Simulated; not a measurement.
# λ, α²F and ρ(T) of ScAlB in the AlB2 type, part 3 of 4

Question: is the lattice of ScAlB in the AlB2 type stable, and if so, what are its coupling constant and resistivity?

DFT PBEsol, scalar-relativistic, plane waves, PAW; PAW set soft_1.

So far. Step 5 (Phonons: q 2×2×2, k 6×6×4): Among the solved wavevectors the lowest mode, translations apart, is -112 cm⁻¹, imaginary. Step 6 (Lattice stability: q 3×3×2, k 9×9×6): Among the solved wavevectors the lowest mode, translations apart, is 90 cm⁻¹, so these are real on this k mesh. The relaxed cell has a = 3.647, c = 3.684 Å (conventional setting).

The structure was built from a prototype and need not be the compound's stable phase.

**7. Resistivity: q 3×3×2, k 9×9×6, scattering 12×12×8**

Phonons, couplings and the Boltzmann equation in one run.

File input.yaml:

```yaml
crystal:
  lattice:
    - [3.64713687, 0.0, 0.0]
    - [-1.823568435, 3.1585131804, 0.0]
    - [0.0, 0.0, 3.6836063776]
  atoms:
    - { symbol: Sc, position: [0.0, 0.0, 0.0] }
    - { symbol: B, position: [0.3333333333, 0.6666666667, 0.5] }
    - { symbol: Al, position: [0.6666666667, 0.3333333333, 0.5] }
kpoints:
  mp_grid: { grid: [9, 9, 6] }
hamiltonian:
  xc: pbesol
  pseudopotentials: { kind: paw, paw: { folder: soft_1 }, xc_functional: pbe }
scf:
  occupations: { method: methfessel_paxton, width: 0.2 }
output:
  eigenvalues: true
phonons:
  method: dfpt
  qmesh: [3, 3, 2]
  temperatures: { t_max: 1000, t_step: 50 }
  qpath:
    path:
      - [[0.0, 0.0, 0.0], [0.5, 0.0, 0.0], [0.33333333, 0.33333333, 0.0], [0.0, 0.0, 0.0], [0.0, 0.0, 0.5], [0.5, 0.0, 0.5], [0.33333333, 0.33333333, 0.5], [0.0, 0.0, 0.5]]
      - [[0.5, 0.0, 0.5], [0.5, 0.0, 0.0]]
      - [[0.33333333, 0.33333333, 0.5], [0.33333333, 0.33333333, 0.0]]
    npoints: 10
  electrical_resistivity:
    mesh: [12, 12, 8]
    temperatures: [20.0, 50.0, 77.0, 100.0, 150.0, 200.0, 300.0, 400.0, 600.0, 800.0]
  superconductivity: { mesh: [12, 12, 8] }
```

Started as:

```bash
$ dft run input.yaml --threads 4 --pin off --max-ram 12288MiB --backend cpu --events-out ev --progress --plain --runs-dir out
```

Numbers of over 12 decimals in the logs are rounded to 6 here.

What it wrote:

```text
[...]
Crystal: 3 atoms, lattice volume = 42.433 Å³
Basis set: ecut = 420 eV, 841 PW (Γ), exchange–correlation on 50×50×50 points (8 copies of the dense FFT grid, shifted against one another)
Bands: 13, of which v1, the nominal top of the filled ones, is band 9 counted from 1 (8 counted from 0)
Symmetry: 12 space group operations
k-points: 48 of 486 (time reversal used)
[...]
SCF iter   1: F=—  HF=-2790.412626 eV  |F-HF|=—  |Δ(HF+E_count)|=         —  Δρ=5.70e-2  dr2=2.72e0  ethr=3.10e-3  ⟨swp⟩=5.0  Hψ=3097  notcnv=0
[...]
SCF iter   9: F=-2789.700279 eV  HF=-2789.700279 eV  |F-HF|=1.82e-12  |Δ(HF+E_count)|=  1.00e-11  S|Δr|=    0.00e0  Δρ=7.27e-8  dr2=2.27e-12  ethr=1.00e-12  ⟨swp⟩=5.5  Hψ=2339  notcnv=0
SCF 1 converged in 9 iterations: F = -2789.700279 eV  dr2 = 2.27e-12
[...]
SCF iter   1: F=—  HF=-2790.412626 eV  |F-HF|=—  |Δ(HF+E_count)|=         —  Δρ=5.70e-2  dr2=2.72e0  ethr=3.10e-3  ⟨swp⟩=5.0  Hψ=3097  notcnv=0
[...]
SCF iter   9: F=-2789.700279 eV  HF=-2789.700279 eV  |F-HF|=1.82e-12  |Δ(HF+E_count)|=  8.19e-12  S|Δr|=    0.00e0  Δρ=7.33e-8  dr2=2.35e-12  ethr=1.00e-12  ⟨swp⟩=2.1  Hψ=1231  notcnv=0
SCF 2 converged in 9 iterations: F = -2789.700279 eV  dr2 = 2.35e-12
[...]
SCF converged after 9 iterations
[...]
Free energy (F): -2789.700279 eV
[...]
Internal energy: -2789.701019 eV  (E = F + TS)
E sigma→0 (E₀):  -2789.700464 eV
Entropy (-TS):   0.000740 eV (0.247 meV/atom)
Fermi energy:    9.478618 eV
[...]
--- Band table (eV; the first three rows and the last of 48) ---
  k-point 0: bands = [... 5 lower, 8.6290, 8.6290, 9.0403, 9.2978, 12.2952, 12.2952, 12.8531, 12.8531]
  k-point 1: bands = [... 5 lower, 7.2367, 8.8103, 8.8103, 10.7323, 11.4811, 11.4811, 13.0651, 13.0651]
  k-point 2: bands = [... 5 lower, 5.4200, 9.2389, 9.2389, 10.8658, 10.8658, 11.9527, 12.2379, 12.2379]
  k-point 47: bands = [... 5 lower, 4.3864, 6.3974, 7.8001, 8.2104, 12.9835, 13.2028, 13.2727, 13.6382]
[...]
ASR residual: 6.681e-5 → 0.000e0 eV/Å²; symmetrization residual: 1.503e-7 eV/Å²
  ASR residual per site (eV/Å²): 6.68e-5 1.96e-5 1.37e-5
  Γ frequencies (cm⁻¹): 0.00 0.00 0.00 176.40 298.15 298.15 356.17 650.11 650.11
--- Phonons (arbitrary-q DFPT): 6 irreducible q on the 3×3×2 mesh ---
[...]
interpolated dispersion: 93 rows × 9 modes
[...]
--- Electrical resistivity: potentials and phonons of a 3×3×2 supercell ---
  scattering by harmonic phonons alone, with no dipole-dipole term; scattering by other electrons, impurities, surfaces and spin disorder is left out, and so is spin–orbit coupling
  the resistivity is that of a variational response, whose dependence on the energy is improved iteratively
  at the Fermi level of each mesh (of a tensor a third of its trace):
           mesh   spin    states/(eV spin)  plasma energy (eV)         λ      λ_tr    ħω_log (meV)
        12×12×8                     0.5461              4.5088    0.4143    0.4260          24.556
          6×6×4                     0.4949              3.7549    0.3597    0.4090          23.656
  resistivity on the deck's mesh, µΩ·cm:
     T (K)       trace/3  mesh converged            xx            yy            zz    lowest order   relaxation time
     20.00     6.0506e-3              no     5.3605e-3     5.3605e-3     7.4307e-3       1.6457e-2         7.2100e-3
     50.00     6.1179e-1              no     4.5621e-1     4.5621e-1     9.2294e-1       9.0167e-1         6.0706e-1
     77.00      2.3455e0              no      1.7256e0      1.7256e0      3.5854e0        2.8780e0          2.2552e0
    100.00      4.3945e0              no      3.2317e0      3.2318e0      6.7199e0        4.9948e0          4.1991e0
    150.00      9.4472e0              no      6.9647e0      6.9647e0      1.4412e1        9.9788e0          9.0040e0
    200.00      1.4597e1              no      1.0808e1      1.0808e1      2.2176e1        1.5018e1          1.3916e1
    300.00      2.4601e1              no      1.8357e1      1.8357e1      3.7090e1        2.4925e1          2.3467e1
    400.00      3.4309e1              no      2.5741e1      2.5741e1      5.1444e1        3.4646e1          3.2735e1
    600.00      5.3470e1              no      4.0489e1      4.0489e1      7.9433e1        5.3966e1          5.1030e1
    800.00      7.2717e1              no      5.5612e1      5.5613e1      1.0693e2        7.3518e1          6.9423e1
  mean free path at 20 K (of a tensor a third of its trace): 29498 nm by what each carries, 23361 by the Fermi surface alone
[...]
the resistivity times a path that all electrons share, by the Fermi surface of the deck's mesh alone (a third of the trace): 1.423e-15 Ω·m²
  not converged in the mesh (λ; λ_tr; the resistivity at 20 K by 71.72 %; the resistivity at 50 K by 53.29 %; the resistivity at 77 K by 50.76 %; the resistivity at 100 K by 50.76 %; the resistivity at 150 K by 51.85 %; the resistivity at 200 K by 53.87 %; the resistivity at 300 K by 58.95 %; the resistivity at 400 K by 62.69 %; the resistivity at 600 K by 66.68 %; the resistivity at 800 K by 66.15 %): between neighb [...]
  vibrations of 18 cells: unjudged by the run; compare a larger repeat
  the changes of the potential over all sites missed a rigid shift's by 0.00 % (the site terms' by 0.06 %)
  between the force constants' wavevectors the phonons are obtained by Fourier interpolation alone: along a vector of fewer than three repeats the shortest translation of the supercell is 7.367 Å, and under 7.500 Å the phonon self-energy is left out by default: enlarge phonons.supercell (under dfpt, phonons.qmesh)
--- Superconductivity: potentials and phonons of a 3×3×2 supercell ---
           mesh         λ    ħω_log (meV)  μ* declared at (meV)
        12×12×8    0.4143          24.556               32.135
          6×6×4    0.3597          23.656               31.983
  λ by the species' shares of the modes' patterns: Sc 0.1883, B 0.1190, Al 0.1071
  with the Fermi level up to 83.8 meV (the hardest mode) off, states and modes as they are: density of states 0.5288 to 0.7624 /eV of one spin and cell, λ 0.3984 to 0.6963
  transition temperature on the deck's mesh (K), isotropic and anisotropic, restricted to the Fermi surface (FSR) and over the full bandwidth (FBW), and the last with the density of states resolved in a narrower window:
        μ*   McMillan   Allen–Dynes      iso. FSR      iso. FBW    aniso. FSR    aniso. FBW  narrow window
      0.08      2.186         2.228         2.003         2.090         2.067         2.357          2.349
      0.10      1.453         1.478         1.299         1.354         1.354         1.553          1.546
      0.12      0.893         0.908         0.786         0.819         0.831         0.960          0.953
      0.13      0.675         0.686         0.592         0.617         0.632         0.733          0.727
      0.14      0.496         0.503         0.436         0.454         0.469         0.548          0.542
      0.16      0.239         0.243         0.216         0.225         0.239         0.283          0.279
      0.20      0.028         0.029    none_found    none_found    none_found    none_found     none_found
  none_found: no transition down to 0.1 K
  isotope coefficients −∂ln Tc/∂ln M under μ* = 0.13, the force constants as they are, of the isotropic transitions restricted to the Fermi surface and over the full bandwidth: Sc 0.152 and 0.159, B 0.053 and 0.059, Al 0.046 and 0.049
  gaps at the Fermi level over the full bandwidth under μ* = 0.1, 0.388 K: 0.168 to 0.341 meV
[...]
not converged in the mesh (λ, the transition temperature): between neighbouring meshes, the two finest first, λ moves by 13.19 % and the anisotropic transition temperature over the full bandwidth at μ* = 0.13 by 67.62 %; converged means that the two finest part by at most 2.00 % and 5.00 %
  vibrations of 18 cells: unjudged by the run; compare a larger repeat
[...]
```

Wall time 93 s (4 threads of AMD EPYC 7B13 (Zen 3), shared host); peak memory 0.74 GiB.

This step gave:

```yaml
resistivity_at_300_k: 24.6 μΩ cm, mean of the axes
coupling_constant_lambda: 0.4143
density_of_states_at_the_fermi_level: 0.5461 states/eV a spin and cell
log_mean_phonon_energy_omega_log: 24.56 meV
transport_coupling_constant_lambda_tr: 0.3917, 0.3917, 0.4945 (xx, yy, zz)
drude_plasma_energy: 4.808, 4.808, 3.842 eV (xx, yy, zz)
resistivity_times_mean_free_path: 12.16, 12.16, 18.36 × 10⁻¹⁶ Ω m² (xx, yy, zz)
second_moment_phonon_energy_omega: 32.13 meV
```

The Eliashberg function α²F by phonon energy; read off at these points:

| phonon energy (meV) | α²F | α²F tr |
| --- | --- | --- |
| 0.3 | 0 | 0 |
| 2.3 | 0 | 0 |
| 4.9 | 1.0e-4 | 0 |
| 6.9 | 8.0e-4 | 4.0e-4 |
| 9.5 | 0.0056 | 0.0056 |
| 11.5 | 0.0703 | 0.0716 |
| 14.1 | 0.0915 | 0.105 |
| 15.4 | 0.121 | 0.138 |
| 16.0 | 0.116 | 0.126 |
| 18.0 | 0.0805 | 0.0894 |
| 20.6 | 0.196 | 0.209 |
| 21.9 | 0.313 | 0.267 |
| 22.6 | 0.298 | 0.267 |
| 24.6 | 0.319 | 0.336 |
| 25.2 | 0.289 | 0.311 |
| 27.2 | 0.134 | 0.142 |
| 29.8 | 0.122 | 0.127 |
| 31.8 | 0.0643 | 0.0625 |
| 33.7 | 0.053 | 0.051 |
| 36.3 | 0.222 | 0.232 |
| 37.6 | 0.466 | 0.434 |
| 38.3 | 0.236 | 0.205 |
| 40.9 | 0.0358 | 0.0439 |
| 42.9 | 0.0327 | 0.0391 |
| 45.5 | 0.0145 | 0.0147 |
| 47.5 | 0.0134 | 0.0119 |
| 50.1 | 0.018 | 0.0153 |
| 52.1 | 0.036 | 0.0317 |
| 54.0 | 0.0023 | 0.0025 |
| 56.6 | 0 | 0 |
| 58.6 | 0 | 0 |
| 61.2 | 0 | 0 |
| 63.2 | 0 | 0 |
| 65.8 | 0 | 0 |
| 67.8 | 0 | 0 |
| 69.7 | 0 | 0 |
| 72.4 | 0.0149 | 0.0164 |
| 74.3 | 0.0414 | 0.0482 |
| 76.9 | 0.0824 | 0.0935 |
| 78.9 | 0.120 | 0.127 |
| 80.2 | 0.271 | 0.276 |
| 81.5 | 0.104 | 0.116 |
| 83.5 | 0.032 | 0.0274 |

By its own test the run is not converged in the mesh. λ = 0.414 and 24.6 μΩ cm at 300 K. The run's own test puts 59 % between its two finest meshes on the component of the resistivity at 300 K that moves most, so it is not converged. By the run's own test λ moves by 13 % between its two finest scattering meshes.

**8. Electron–phonon run: scattering mesh 18×18×16**

The next rung changes the scattering mesh, which samples the Fermi surface.

Changes to input.yaml since step 7:

```diff
@@ -29,4 +29,4 @@
   electrical_resistivity:
-    mesh: [12, 12, 8]
+    mesh: [18, 18, 16]
     temperatures: [20.0, 50.0, 77.0, 100.0, 150.0, 200.0, 300.0, 400.0, 600.0, 800.0]
-  superconductivity: { mesh: [12, 12, 8] }
+  superconductivity: { mesh: [18, 18, 16] }
```

What it wrote:

```text
[...]
Crystal: 3 atoms, lattice volume = 42.433 Å³
Basis set: ecut = 420 eV, 841 PW (Γ), exchange–correlation on 50×50×50 points (8 copies of the dense FFT grid, shifted against one another)
Bands: 13, of which v1, the nominal top of the filled ones, is band 9 counted from 1 (8 counted from 0)
Symmetry: 12 space group operations
k-points: 48 of 486 (time reversal used)
[...]
0.20      0.242         0.245         0.228         0.197         0.293         0.212          0.215
[...]
not converged in the mesh (λ): between neighbouring meshes, the two finest first, λ moves by 14.59 % and the anisotropic transition temperature over the full bandwidth at μ* = 0.13 by 2.82 %; converged means that the two finest part by at most 2.00 % and 5.00 %
  vibrations of 18 cells: unjudged by the run; compare a larger repeat
[...]
[key lines of the parts left out:]
SCF converged after 9 iterations
Free energy (F): -2789.700279 eV
Fermi energy:    9.478618 eV
```

Run time: 2.2 min. Hardware: 4 threads; peak memory 1.3 GiB.

Numbers from this step:

| Quantity | Value |
| --- | --- |
| resistivity at 300 K | 22 μΩ cm, mean of the axes |
| coupling constant λ | 0.4838 |
| density of states at the Fermi level | 0.5984 states/eV a spin and cell |
| log mean phonon energy ħω_log | 24.65 meV |
| transport coupling constant λ_tr | 0.4414, 0.4414, 0.5658 (xx, yy, zz) |
| Drude plasma energy | 4.738, 4.738, 4.36 eV (xx, yy, zz) |
| resistivity times mean free path | 12.56, 12.56, 14.55 × 10⁻¹⁶ Ω m² (xx, yy, zz) |
| second-moment phonon energy ħω₂ | 32.23 meV |

By its own test the run is not converged in the mesh. λ = 0.484 and 22 μΩ cm at 300 K, against 0.414 and 24.6 in the run with q 3×3×2, k 9×9×6, scattering 12×12×8 (+16.8 % and -10.6 %). N(E_F) moves by +9.6 % and the coupling-weighted phonon energy by +0.3 %; λ goes as N/ω², which would give +8.9 % if the matrix elements stayed. The run's own test puts 25 % between its two finest meshes on the component of the resistivity at 300 K that moves most, more than that change. By the run's own test λ moves by 15 % between its two finest scattering meshes.

**9. Electron–phonon run: q 3×3×3, k 9×9×9, scattering 12×12×12**

The next rung changes the q mesh, which sets the reach of the force constants and couplings; the k mesh of the density and its response; the scattering mesh, which samples the Fermi surface; the phonon self-energy between the q points, now taken in.

Changes to input.yaml since step 8:

```diff
@@ -10,3 +10,3 @@
 kpoints:
-  mp_grid: { grid: [9, 9, 6] }
+  mp_grid: { grid: [9, 9, 9] }
 hamiltonian:
@@ -20,3 +20,3 @@
   method: dfpt
-  qmesh: [3, 3, 2]
+  qmesh: [3, 3, 3]
   temperatures: { t_max: 1000, t_step: 50 }
@@ -29,4 +29,4 @@
   electrical_resistivity:
-    mesh: [18, 18, 16]
+    mesh: [12, 12, 12]
     temperatures: [20.0, 50.0, 77.0, 100.0, 150.0, 200.0, 300.0, 400.0, 600.0, 800.0]
-  superconductivity: { mesh: [18, 18, 16] }
+  superconductivity: { mesh: [12, 12, 12] }
```

What it wrote:

```text
[...]
Crystal: 3 atoms, lattice volume = 42.433 Å³
Basis set: ecut = 420 eV, 841 PW (Γ), exchange–correlation on 50×50×50 points (8 copies of the dense FFT grid, shifted against one another)
Bands: 13, of which v1, the nominal top of the filled ones, is band 9 counted from 1 (8 counted from 0)
Symmetry: 12 space group operations
k-points: 60 of 729 (time reversal used)
[...]
0.13      1.219         1.242         1.059         1.177         1.115         1.573          1.585
      0.14      0.962         0.979         0.833         0.926         0.884         1.262          1.270
      0.16      0.558         0.567         0.487         0.543         0.528         0.773          0.776
      0.20      0.124         0.126         0.123         0.140         0.143         0.226          0.225
[...]
vibrations of 27 cells: unjudged by the run; compare a larger repeat
[...]
[key lines of the parts left out:]
SCF converged after 9 iterations
Free energy (F): -2789.710424 eV
Fermi energy:    9.464172 eV
```

Run time: 4.3 min. Hardware: 4 threads; peak memory 3.2 GiB.

This step gave:

```yaml
zero_point_energy: 0.1851 eV/cell
highest_frequency_solved_or_plainly_interpolated: 678.9 cm⁻¹
debye_temperature_second_moment: 704 K
resistivity_at_300_k: 27.04 μΩ cm, mean of the axes
coupling_constant_lambda: 0.4609
density_of_states_at_the_fermi_level: 0.5408 states/eV a spin and cell
log_mean_phonon_energy_omega_log: 22.22 meV
transport_coupling_constant_lambda_tr: 0.4367, 0.4367, 0.5501 (xx, yy, zz)
drude_plasma_energy: 4.774, 4.774, 4.045 eV (xx, yy, zz)
resistivity_times_mean_free_path: 12.42, 12.42, 16.6 × 10⁻¹⁶ Ω m² (xx, yy, zz)
second_moment_phonon_energy_omega: 30.26 meV
```

Solved on the 3×3×3 mesh alone; all other wavevectors are interpolated. The phonon branches at the labelled points (cm⁻¹):

```
    point  branch 1  branch 2  branch 3  branch 4  branch 5  branch 6  branch 7  branch 8  branch 9
        Γ         0         0         0       166       298       298       354       654       654
  halfway       100       137       169       180       307       335       348       648       649
        M       124       172       211       224       302       308       417       636       646
  halfway       157       186       207       226       298       306       421       602       670
        K       179       201       204       230       293       306       429       580       679
  halfway       128       156       172       185       307       329       362       633       659
        Γ         0         0         0       166       298       298       354       654       654
  halfway       122       122       148       201       279       279       334       651       651
        A       213       216       216       222       222       265       282       649       649
  halfway       136       214       221       243       245       288       351       642       643
        L        69       187       216       257       262       307       439       634       644
  halfway        80       148       193       281       308       324       428       614       662
        H        89       129       179       296       310       376       410       603       672
  halfway       126       186       201       260       290       291       359       633       650
        A       213       216       216       222       222       265       282       649       649
jump to L        69       187       216       257       262       307       439       634       644
  halfway       140       164       199       238       293       302       428       636       645
        M       124       172       211       224       302       308       417       636       646
jump to H        89       129       179       296       310       376       410       603       672
  halfway       152       168       173       260       304       350       420       592       675
        K       179       201       204       230       293       306       429       580       679
```

The phonon branches as a text plot (rows in cm⁻¹):

```
    665 |**      **************           *******          ******
    636 |  ******       **     ***********      ***********
    608 |        **  ***                  ******           ***
    580 |          **                                         ***
    552 |
    523 |
    495 |
    467 |
    438 |          **                   ***          ****      **
    410 |     *****  **                *   *****         ******
    382 |    *         *              *     *   *          **
    354 |****           *******      *       **              *
    325 |  ***         ***     **   *      *   * *            **
    297 |**********************  * * *************** ************
    269 |                      ******  ****    ********      *
    240 |         ***           ** ****          **** *****   **
    212 |     *********        * **********      *******  *    **
    184 |   ** *********     ****  *   *** ******  * ************
    156 |******  **   *******  **   *     *    ****     *    ***
    127 |   * ***       **    *      **    ****        * *****
     99 | ****          ***   *             *****     *    **
     71 | *              **  *         *****         *
     42 |**               ****
     14 |*                  *
         Γ     M   K        Γ     A     L    H      A|L   M|H   K
```

The run reports squared frequencies that differ by up to 32 % between the solve mesh and the fine mesh. By its own test the run is not converged in the mesh. λ = 0.461 and 27.0 μΩ cm at 300 K, against 0.414 and 24.6 in the run with q 3×3×2, k 9×9×6, scattering 12×12×8 (+11.2 % and +9.9 %). The run's own test puts 72 % between its two finest meshes on the component of the resistivity at 300 K that moves most, more than that change.

(Part 3 of 4 ends here.)

[Logs are printed without paths, hosts, clocks, repeated set-up lines and the standing remarks that a program may print on its own settings, such as how far it seeks lower states.]

[Hosts, paths, dates, database ids (printed as entryN), source tags and the programs' standing remarks are cut or masked in the printed files.]
